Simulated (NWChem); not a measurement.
|  | SMILES | formula | geometry optimised at |
|---|---|---|---|
| A | CSC(C)=O | C3H6OS | PBE0/def2-SVP |
| B | [Al]([OH])([Cl])[CH3] | CH4AlClO | B3LYP/6-31G* (spherical d) |
| C | O[Si](Cl)(C)Cl | CH4Cl2OSi | PBE0/def2-SVP |
| D | [NH2][Ti](=[S])[Cl] | TiNH2SCl | PBE0/def2-SVP |

Task: Rank by dipole moment, lowest first, as NWChem gives it at Hartree-Fock/def2-SVP. Flexible species stand in one conformer each, which need not be the lowest.

Result: B (0.58 D), C (1.02 D), A (1.44 D), D (4.19 D)
